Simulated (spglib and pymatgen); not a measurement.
**CaMoO₃: one structure**

Space group P2₁/c (No. 14); a = 7.916 Å, b = 5.526 Å, c = 5.751 Å, α = γ = 90.00°, β = 90.62°

```csv
atom,site,symmetry,x,y,z
Ca,4e,1,0.2464,0.4885,0.4486
Mo,2d,-1,0.5000,0.0000,0.5000
Mo,2c,-1,0.0000,0.0000,0.5000
O,4e,1,0.0494,0.1967,0.1894
O,4e,1,0.4441,0.1954,0.2052
O,4e,1,0.2504,0.5996,0.0424
```

Q: List the strongest reflections for Ag Kα radiation (λ = 0.560885 Å).

A: Simulated powder pattern, Ag Kα, λ = 0.560885 Å (kinematic, ideal powder, no thermal factors, no anomalous dispersion; the 30 strongest lines at most, above 1 %, up to 2θ = 30°):

```json
[
 {"2θ (°)": "8.07", "d (Å)": "3.984", "I/Imax (%)": "71", "hkl": "(011)"},
 {"2θ (°)": "8.13", "d (Å)": "3.958", "I/Imax (%)": "33", "hkl": "(200)"},
 {"2θ (°)": "11.20", "d (Å)": "2.875", "I/Imax (%)": "50", "hkl": "(002)"},
 {"2θ (°)": "11.42", "d (Å)": "2.818", "I/Imax (%)": "100", "hkl": "(-2 1 1)"},
 {"2θ (°)": "11.51", "d (Å)": "2.797", "I/Imax (%)": "95", "hkl": "(211)"},
 {"2θ (°)": "11.65", "d (Å)": "2.763", "I/Imax (%)": "44", "hkl": "(020)"},
 {"2θ (°)": "16.18", "d (Å)": "1.992", "I/Imax (%)": "61", "hkl": "(022)"},
 {"2θ (°)": "16.30", "d (Å)": "1.979", "I/Imax (%)": "33", "hkl": "(400)"},
 {"2θ (°)": "17.82", "d (Å)": "1.811", "I/Imax (%)": "16", "hkl": "(013)"},
 {"2θ (°)": "18.08", "d (Å)": "1.785", "I/Imax (%)": "10", "hkl": "(-2 2 2)"},
 {"2θ (°)": "18.15", "d (Å)": "1.778", "I/Imax (%)": "9.0", "hkl": "(-4 1 1)"},
 {"2θ (°)": "18.19", "d (Å)": "1.774", "I/Imax (%)": "11", "hkl": "(222)"},
 {"2θ (°)": "18.26", "d (Å)": "1.767", "I/Imax (%)": "9.2", "hkl": "(411)"},
 {"2θ (°)": "18.40", "d (Å)": "1.754", "I/Imax (%)": "7.3", "hkl": "(031)"},
 {"2θ (°)": "19.53", "d (Å)": "1.653", "I/Imax (%)": "21", "hkl": "(-2 1 3)"},
 {"2θ (°)": "19.69", "d (Å)": "1.640", "I/Imax (%)": "21", "hkl": "(213)"},
 {"2θ (°)": "19.71", "d (Å)": "1.638", "I/Imax (%)": "14", "hkl": "(-4 0 2)"},
 {"2θ (°)": "19.91", "d (Å)": "1.622", "I/Imax (%)": "12", "hkl": "(402)"},
 {"2θ (°)": "20.08", "d (Å)": "1.609", "I/Imax (%)": "26", "hkl": "(420)"},
 {"2θ (°)": "20.12", "d (Å)": "1.606", "I/Imax (%)": "29", "hkl": "(-2 3 1)"},
 {"2θ (°)": "20.17", "d (Å)": "1.602", "I/Imax (%)": "29", "hkl": "(231)"},
 {"2θ (°)": "22.96", "d (Å)": "1.409", "I/Imax (%)": "17", "hkl": "(-4 2 2)"},
 {"2θ (°)": "23.13", "d (Å)": "1.399", "I/Imax (%)": "16", "hkl": "(422)"},
 {"2θ (°)": "23.42", "d (Å)": "1.382", "I/Imax (%)": "7.4", "hkl": "(040)"},
 {"2θ (°)": "25.41", "d (Å)": "1.275", "I/Imax (%)": "7.5", "hkl": "(024)"},
 {"2θ (°)": "25.68", "d (Å)": "1.262", "I/Imax (%)": "8.1", "hkl": "(-2 3 3)"},
 {"2θ (°)": "25.82", "d (Å)": "1.255", "I/Imax (%)": "10", "hkl": "(-6 1 1)"},
 {"2θ (°)": "25.94", "d (Å)": "1.250", "I/Imax (%)": "9.7", "hkl": "(611)"},
 {"2θ (°)": "26.03", "d (Å)": "1.245", "I/Imax (%)": "8.2", "hkl": "(042)"},
 {"2θ (°)": "28.67", "d (Å)": "1.133", "I/Imax (%)": "7.3", "hkl": "(440)"}
]
```

Structure: Materials Project mp-607467, relaxed with DFT. Worked out with spglib and pymatgen to 0.01 Å.
